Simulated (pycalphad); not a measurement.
Computed with pycalphad from the COST 507 light-alloy database (1999), at 1 atm. No gas phase is included, though pure Mg would boil below 1550 K. The data set is of 1999 and partly superseded. Not assessed as a whole: an extrapolation from subsystems, which can miss ternary compounds. Phase fractions are per mole of atoms.

Task: Give the equilibrium state of Mg-25.75Cr-0.9771Al-2.523Cu (wt.%) at 800 K.

Result: 
```
T = 800.00 K, P = 101325 Pa, N = 1 mol of atoms
G = -33635 J/mol, H = 13864 J/mol, S = 59.37 J/(mol K)  (SER reference)
chemical potentials (J/mol): Mg -33764, Cr -26812, Al -82732, Cu -64464
phase             fraction      x(Mg)      x(Cr)      x(Al)      x(Cu)
HCP_A3              0.7609     0.9994   3.09e-05    0.00011    0.00044
BCC_A2              0.1524   6.57e-05     0.9329     0.0671      1e-14
LIQUID              0.0866     0.8712      6e-07     0.0011     0.1277
```

Task: Give the equilibrium state of Mg-25.75Cr-0.9771Al-2.523Cu (wt.%) at 1550 K.

Result: 
```
T = 1550.00 K, P = 101325 Pa, N = 1 mol of atoms
G = -92041 J/mol, H = 45942 J/mol, S = 89.02 J/(mol K)  (SER reference)
chemical potentials (J/mol): Mg -93576, Cr -72706, Al -153037, Cu -164950
phase             fraction      x(Mg)      x(Cr)      x(Al)      x(Cu)
LIQUID              0.8518     0.9815     0.0010     0.0041     0.0134
BCC_A2              0.1482   5.71e-05     0.9534     0.0466    7.7e-10
```

BCC_A2 is bcc; HCP_A3 is hcp.
